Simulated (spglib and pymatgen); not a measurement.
# Mn3CoAs3Rh2: a form to analyse

Space group Amm2 (No. 38); a = 3.654 Å, b = 11.188 Å, c = 6.321 Å, α = β = γ = 90.00°

| atom | site | symmetry | x | y | z |
|---|---|---|---|---|---|
| Mn | 2b | mm2 | 0.5000 | 0.5000 | 0.9129 |
| Mn | 4e | m.. | 0.5000 | 0.2979 | 0.2956 |
| Co | 2a | mm2 | 0.0000 | 0.0000 | 0.7401 |
| As | 4d | m.. | 0.0000 | 0.3385 | 0.0097 |
| As | 2b | mm2 | 0.5000 | 0.5000 | 0.4806 |
| Rh | 4d | m.. | 0.0000 | 0.1308 | 0.1280 |

List the strongest reflections for neutron radiation (λ = 1.5401 Å).

Simulated powder pattern, neutron, λ = 1.5401 Å (kinematic, ideal powder, no thermal factors, coherent scattering alone; the 30 strongest lines at most, above 1 %, up to 2θ = 90°):

| 2θ (°) | d (Å) | I/Imax (%) | hkl |
|---|---|---|---|
| 16.09 | 5.503 | 27 | (011) |
| 24.33 | 3.654 | 100 | (100) |
| 27.74 | 3.212 | 91 | (031) |
| 28.21 | 3.160 | 60 | (002) |
| 29.16 | 3.059 | 24 | (120) |
| 29.31 | 3.044 | 34 | (111) |
| 31.96 | 2.797 | 17 | (040) |
| 40.57 | 2.221 | 23 | (140) |
| 49.64 | 1.834 | 25 | (033) |
| 49.86 | 1.827 | 59 | (151)+(200) |
| 50.15 | 1.817 | 55 | (142) |
| 50.62 | 1.801 | 61 | (113) |
| 55.24 | 1.661 | 13 | (160) |
| 56.03 | 1.639 | 31 | (133) |
| 57.30 | 1.606 | 13 | (062) |
| 58.01 | 1.588 | 49 | (231) |
| 58.27 | 1.582 | 34 | (202) |
| 60.27 | 1.534 | 13 | (053) |
| 65.34 | 1.427 | 25 | (171) |
| 65.98 | 1.414 | 12 | (153) |
| 66.53 | 1.404 | 15 | (124) |
| 73.01 | 1.294 | 29 | (233) |
| 75.62 | 1.256 | 12 | (015) |
| 78.29 | 1.220 | 17 | (091) |
| 78.44 | 1.218 | 14 | (300) |
| 79.35 | 1.206 | 17 | (262) |
| 79.64 | 1.202 | 20 | (173) |
| 80.06 | 1.197 | 17 | (035) |
| 81.92 | 1.175 | 18 | (253) |
| 85.20 | 1.138 | 16 | (135) |

Structure: Materials Project mp-1221779, relaxed with DFT. Worked out with spglib and pymatgen to 0.01 Å.
